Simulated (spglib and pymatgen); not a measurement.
Data:

```
AlInBr4
1.0
    8.89250     0.00000     0.00000
    0.00000     7.53222     0.00000
   -3.53752     0.00000    12.69376
Al In Br
4 4 16
Direct
  0.28338   0.78441   0.04672
  0.71662   0.21559   0.95328
  0.71662   0.78441   0.45328
  0.28338   0.21559   0.54672
  0.00000   0.91760   0.25000
  0.00000   0.08240   0.75000
  0.50000   0.39304   0.25000
  0.50000   0.60696   0.75000
  0.20143   0.25541   0.36539
  0.79857   0.74459   0.63461
  0.79857   0.25541   0.13461
  0.20143   0.74459   0.86539
  0.15817   0.57893   0.12621
  0.84183   0.42107   0.87379
  0.84183   0.57893   0.37379
  0.15817   0.42107   0.62621
  0.54867   0.73413   0.10375
  0.45133   0.26587   0.89625
  0.45133   0.73413   0.39625
  0.54867   0.26587   0.60375
  0.21692   0.93401   0.58879
  0.78308   0.06599   0.41121
  0.78308   0.93401   0.91121
  0.21692   0.06599   0.08879
```

Task: What is the symmetry of this crystal? Give space group, standard cell and sites.

Result: Monoclinic, point group 2/m, Pearson symbol mP24; the primitive cell holds 24 atoms. Sites, in one of the equivalent choices of origin:

Space group P2/c (No. 13); a = 8.8925 Å, b = 7.5322 Å, c = 13.1775 Å, α = 90.00°, β = 105.57°, γ = 90.00°

| atom | site | symmetry | x | y | z |
|---|---|---|---|---|---|
| Al | 4g | 1 | 0.2834 | 0.2156 | 0.5467 |
| In | 2e | 2 | 0.0000 | 0.0824 | 0.7500 |
| In | 2f | 2 | 0.5000 | 0.3930 | 0.2500 |
| Br | 4g | 1 | 0.2014 | 0.2554 | 0.3654 |
| Br | 4g | 1 | 0.1582 | 0.5789 | 0.1262 |
| Br | 4g | 1 | 0.5487 | 0.7341 | 0.1038 |
| Br | 4g | 1 | 0.2169 | 0.0660 | 0.0888 |

Structure: Materials Project mp-1214853, relaxed with DFT. Analysis: spglib and pymatgen, 0.01 Å.
